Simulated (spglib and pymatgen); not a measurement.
Space group Fm-3m (No. 225); a = b = c = 13.006 Å, α = β = γ = 90.00°

```tsv
atom	site	symmetry	x	y	z
K	4b	m-3m	0.5000	0.5000	0.5000
Cs	8c	-43m	0.2500	0.2500	0.2500
Nd	4a	m-3m	0.0000	0.0000	0.0000
I	24e	4m.m	0.0000	0.0000	0.2392
```

Q: List the strongest reflections for Cu Kα radiation (λ = 1.54184 Å).

A: Simulated powder pattern, Cu Kα, λ = 1.54184 Å (kinematic, ideal powder, no thermal factors, no anomalous dispersion; the 30 strongest lines at most, above 1 %, up to 2θ = 90°):

| 2θ (°) | I/Imax (%) | hkl |
|---|---|---|
| 11.79 | 15 | (111) |
| 13.62 | 12 | (200) |
| 19.30 | 13 | (220) |
| 22.68 | 3.2 | (311) |
| 23.70 | 92 | (222) |
| 27.43 | 100 | (400) |
| 30.74 | 6.0 | (420) |
| 33.76 | 5.9 | (422) |
| 35.88 | 6.9 | (511)+(333) |
| 39.18 | 75 | (440) |
| 41.06 | 4.5 | (531) |
| 41.67 | 3.2 | (442)+(600) |
| 44.04 | 3.6 | (620) |
| 46.31 | 43 | (622) |
| 48.49 | 26 | (444) |
| 50.09 | 4.5 | (551)+(711) |
| 52.67 | 3.8 | (642) |
| 54.17 | 2.2 | (553)+(731) |
| 56.62 | 12 | (800) |
| 62.23 | 17 | (662) |
| 64.04 | 33 | (840) |
| 65.37 | 2.0 | (911)+(753) |
| 71.01 | 24 | (844) |
| 74.39 | 2.0 | (862)+(10 2 0) |
| 75.64 | 4.3 | (951)+(773) |
| 76.05 | 12 | (10 2 2)+(666) |
| 78.94 | 2.3 | (953) |
| 84.23 | 7.5 | (880) |
| 85.45 | 2.8 | (955)+(971) |
| 89.07 | 12 | (10 6 2) |

The structure is the DFT-relaxed one (GGA, GGA+U or r2SCAN) of Materials Project entry mp-1113039. (spglib and pymatgen; tolerance 0.01 Å.)
